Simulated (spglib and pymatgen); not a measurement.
Space group P2₁2₁2₁ (No. 19); a = 4.917 Å, b = 7.164 Å, c = 8.611 Å, α = 90.00°, β = 90.00°, γ = 90.00°

| atom | site | symmetry | x | y | z |
|---|---|---|---|---|---|
| Gd | 4a | 1 | 0.4985 | 0.3886 | 0.1623 |
| H | 4a | 1 | 0.1024 | 0.2460 | 0.5297 |
| C | 4a | 1 | 0.0013 | 0.0512 | 0.1721 |
| O | 4a | 1 | 0.7752 | 0.0958 | 0.1036 |
| O | 4a | 1 | 0.2314 | 0.0964 | 0.1080 |
| O | 4a | 1 | 0.4937 | 0.2068 | 0.3833 |
| O | 4a | 1 | 0.0010 | 0.4537 | 0.2021 |

Question: Decompose the zone-centre vibrations into irreducible representations and say which are IR or Raman active.

Answer: Point group 222, 28 atoms in the primitive cell, 84 modes. Γ = 21A + 21B1 + 21B2 + 21B3. Acoustic: B1 + B2 + B3. IR active: 20B1 + 20B2 + 20B3. Raman active: 21A + 20B1 + 20B2 + 20B3. Silent: none. (Labels as in phonopy's character tables, standard setting.)

Coordinates from mp-1224646 of the Materials Project (computed, not measured). (spglib and pymatgen; tolerance 0.01 Å.)
